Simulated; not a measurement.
# Sc2NF2 monolayer: phonons and vibrational spectra, part 2 of 2

Aim: the vibrations of Sc2NF2 monolayer, their spectra, and whether the structure is stable.

DFT PBE, scalar-relativistic, plane waves, PAW.

So far. Step 3 (Relaxing to small forces for the phonons): The largest force component left is 0.095 meV/Å, within the tolerances set. Step 4 (Linear response at the zone centre): Before it was imposed, the acoustic sum rule was missed by 5.3e-5 eV/Å². Small misses are needed for a sound result but don't prove that mesh and cutoff are converged. The lowest optical mode is real, 168 cm⁻¹.

## 5. The dispersion (continued)

Frequencies (cm⁻¹) solved at each irreducible wavevector; negative means imaginary. Frequencies by wavevector, by row:

```tsv
q in reciprocal lattice units	star	mode 1	mode 2	mode 3	mode 4	mode 13	mode 14	mode 15
0 0 0	1	0	0	0	167.9	504.3	504.3	547.4
0 0.1667 0	6	56.8	95.5	147.6	179.6	498.2	498.6	525.8
0 0.3333 0	6	150.5	168.4	202.7	203.9	474.7	486.7	507.8
0 -0.5 0	3	205.7	216.5	217	218.3	486.8	493.3	523.2
0.1667 0.1667 0	6	124.7	157.4	197.7	206	481.4	489.1	507.6
0.1667 0.3333 0	12	197.3	209.9	223.9	233.7	481.1	490.9	512.1
0.3333 0.3333 0	2	230	230	249.2	250.7	485.5	504.3	504.3
```

Interpolated from a 6×6×1 q mesh. Phonon branches along the path, in cm⁻¹:

```tsv
point	branch 1	branch 2	branch 3	branch 4	branch 12	branch 13	branch 14	branch 15
Γ	0	0	0	168	488	504	504	547
halfway	104	136	189	191	398	478	492	515
M	206	216	217	218	396	487	493	523
halfway	219	220	223	232	380	484	486	523
K	230	230	249	251	358	486	504	504
halfway	125	157	198	206	391	481	489	508
Γ	0	0	0	168	488	504	504	547
```

Tetrahedra on a 24×24×1 mesh, mean over bins of 5 cm-1. Interpolated from a 6×6×1 q mesh. The phonon density of states by wavenumber; read off at these points:

```tsv
wavenumber (cm⁻¹)	phonon density of states (1/cm⁻¹/cell)
2	8.1e-4
18	0.00208
32	0.00282
48	0.0036
62	0.00421
78	0.00502
92	0.00587
108	0.00688
122	0.00795
138	0.00954
148	0.0109
162	0.0134
178	0.0279
192	0.0408
208	0.0534
222	0.0665
238	0.0590
252	0.0799
258	0.0931
268	0.0911
272	0.165
282	0.120
298	0.025
312	0.00547
328	0.00148
342	0
358	0.0290
372	0.0343
388	0.0352
392	0.0624
402	0.0132
412	0.00734
428	0.00186
442	0.00154
458	0.00125
472	0.00948
488	0.132
502	0.0475
518	0.0328
532	0.00523
548	0.00128
```

The partial phonon density of states has structure finer than the step of the table below, so its rows give means over 20 cm⁻¹, whole bins alone (the curve runs from -10 to 574 cm⁻¹). Peaks (cm⁻¹: height): F 254.4: 0.0540, 272.8: 0.0827, 393.9: 0.0225; N 485.7: 0.0942; Sc 217.7: 0.0359, 254.4: 0.0267, 276.4: 0.0593, 393.9: 0.0236.

Phonopy on the run's constants, 21x21x1 mesh, Gaussian sigma 4.2 cm-1. Interpolated from a 6×6×1 q mesh. Partial phonon density of states against wavenumber; means over each step; values in 1/cm⁻¹/cell:

```tsv
wavenumber (cm⁻¹)	F	N	Sc
0	2.3e-4	8.3e-5	5.5e-4
20	5.9e-4	2.0e-4	0.00132
40	9.4e-4	3.2e-4	0.00209
60	0.00105	3.4e-4	0.00231
80	0.00160	5.0e-4	0.00355
100	0.00169	5.0e-4	0.00375
120	0.00238	6.4e-4	0.00530
140	0.00276	6.3e-4	0.00611
160	0.00444	6.9e-4	0.00897
180	0.0110	7.1e-4	0.0185
200	0.0178	5.9e-4	0.0293
220	0.0263	5.8e-4	0.0330
240	0.0365	4.9e-4	0.0199
260	0.0513	7.5e-4	0.0265
280	0.0697	0.00127	0.0553
300	0.0182	2.6e-4	0.0245
320	5.5e-4	7.8e-7	0.00324
340	2.0e-4	2.1e-6	3.4e-4
360	0.0144	3.1e-4	0.0119
380	0.0182	0.00146	0.0167
400	0.0139	0.00141	0.0124
420	0.00297	7.7e-4	0.00141
440	7.1e-4	2.3e-4	7.4e-4
460	5.2e-4	0.00111	7.1e-4
480	7.9e-4	0.0550	0.00382
500	6.2e-4	0.0526	0.00474
520	4.1e-4	0.0255	0.00227
540	1.4e-4	0.00300	7.5e-4
560	7.7e-6	1.1e-4	3.4e-5
```

Harmonic thermodynamic functions per atom, from the density of states. Interpolated from a 6×6×1 q mesh. Thermodynamic functions, by row:

```tsv
T (K)	F_vib (meV/atom)	S (J/mol-atom/K)	C_V (J/mol-atom/K)
0	57.21	0	0
100	56.1	3.529	7.68
200	48.07	12.06	16.77
300	31.48	19.69	20.59
400	7.75	25.88	22.3
500	-21.79	30.96	23.19
600	-56.15	35.24	23.7
700	-94.63	38.92	24.02
800	-136.7	42.14	24.23
900	-181.8	45	24.37
1000	-229.8	47.58	24.48
```

Symmetry leaves 7 wavevectors to solve. The lowest mode among them, the acoustic zeros apart, lies at q = (0, 0.167, 0) and is real, 56.8 cm⁻¹.

## 6. Isotope substitution

An isotope changes the mass and not the force constants, so no new electronic calculation is needed; the shifts show which modes move this element.

The same force constants with the mass of N changed from 14.007 to 15.000 u (phonopy, no LO-TO term). Both lists are sorted by frequency; levels can cross, so a row need not hold one and the same mode. Modes under 3 cm⁻¹ are left out. Isotope shifts, by row, the first 40 of 57 rows:

```tsv
q	rank	natural mass (cm⁻¹)	changed mass (cm⁻¹)
0 0 0	4	167.9	167.9
0 0 0	5	167.9	167.9
0 0 0	6	262.8	262.8
0 0 0	7	274.4	274.1
0 0 0	8	274.4	274.1
0 0 0	9	278.1	278.1
0 0 0	10	278.1	278.1
0 0 0	11	424	420.8
0 0 0	12	487.6	487.6
0 0 0	13	504.3	489.5
0 0 0	14	504.3	489.5
0 0 0	15	547.4	534.9
0 0.1667 0	1	56.82	56.63
0 0.1667 0	2	95.49	95.21
0 0.1667 0	3	147.7	147.3
0 0.1667 0	4	179.6	179.6
0 0.1667 0	5	204.1	204.1
0 0.1667 0	6	240.8	240.7
0 0.1667 0	7	272.1	271.9
0 0.1667 0	8	276.1	276.1
0 0.1667 0	9	283.1	283.1
0 0.1667 0	10	291.9	291.9
0 0.1667 0	11	403.2	401.7
0 0.1667 0	12	415.2	412.8
0 0.1667 0	13	498.2	483.3
0 0.1667 0	14	498.6	486
0 0.1667 0	15	525.8	511.6
0 0.3333 0	1	150.5	150.1
0 0.3333 0	2	168.4	168.2
0 0.3333 0	3	202.7	202.7
0 0.3333 0	4	203.9	203.8
0 0.3333 0	5	246.8	246.7
0 0.3333 0	6	250.7	250.7
0 0.3333 0	7	267.9	267.9
0 0.3333 0	8	272	271.7
0 0.3333 0	9	281.6	281.1
0 0.3333 0	10	290.4	290.3
0 0.3333 0	11	376.1	375.4
0 0.3333 0	12	395.9	395.8
0 0.3333 0	13	474.7	460.1
```

A mode of this element alone would shift by -3.37 %. The highest zone-centre frequency without the field goes from 547.4 to 534.9 cm⁻¹ (-2.3 %). The product of the frequency ratios over all optical modes at Γ is 0.912; the product rule, (m/m′)^(3k/2) (M′/M)^(3/2) with k = 1 such atoms and M the mass of the cell, gives 0.912.

## 7. Outcome

```yaml
space_group_after_relaxation_within_0p01_a: P-3m1
area_per_atom: 1.77 Å²
electronic_character: no gap on this mesh
highest_optical_mode_at_the_zone_centre_no_lo_to_term: 547 cm⁻¹
lowest_optical_zone_centre_mode: 168 cm⁻¹
lowest_mode_on_the_q_mesh_acoustic_modes_at_gamma_apart: 56.8 cm⁻¹
highest_frequency_on_the_path_or_at_a_solved_wavevector: 547 cm⁻¹
zero_point_energy_per_atom: 57.2 meV
heat_capacity_at_300_k: 20.6 J/(mol atoms K)
vibrational_entropy_at_300_k: 19.7 J/(mol atoms K)
imaginary_modes_on_the_6x6x1_q_mesh: none
```

What this shows: The structure is a minimum as far as tested: no mode is imaginary at the 7 irreducible wavevectors of the 6×6×1 mesh, and the softest away from the acoustic zeros lies at 57 cm⁻¹. The optical modes at Γ span 168 to 547 cm⁻¹. The highest mode in this list at Γ, 547.4 cm⁻¹, is mostly motion of N (70 % of the kinetic energy). On the path and the mesh, the widest gap between branches runs from 329 to 356 cm⁻¹. With no gap, or one that is small against the smearing, the frequencies hang on the k mesh and the smearing, most of all near Kohn anomalies. The phonon runs are without spin polarisation, although the cell has an odd electron count. In a sheet or slab the interpolated bending branch near Γ is rough, since the rotational sum rule isn't imposed. The starting cell was built on a prototype and not taken from a measurement. These are harmonic frequencies at zero temperature: anharmonic shifts, linewidths and thermal expansion are left out.

Wall times in the study that this comes from, which may hold more runs than are used here (PBE, Sc2NF2, 5 atoms, cutoff 420 eV), all on 8 threads of Arm Neoverse V2, shared host:

| run | k-mesh | q-mesh | runs | wall time |
| --- | --- | --- | --- | --- |
| SCF | 6×6×1 | – | 1 | 0.68 s |
| cell relaxation | 12×12×1 | – | 2 | 6.3 to 16 s each |
| DFPT phonons | 12×12×1 | – | 1 | 48 s |
| DFPT phonons | 12×12×1 | 6×6×1 | 1 | 11 min |

[Logs are printed without paths, hosts, clocks, repeated set-up lines and the standing remarks that a program may print on its own settings, such as how far it seeks lower states.]

[Hosts, paths, dates, database ids (printed as entryN), source tags and the programs' standing remarks are cut or masked in the printed files.]
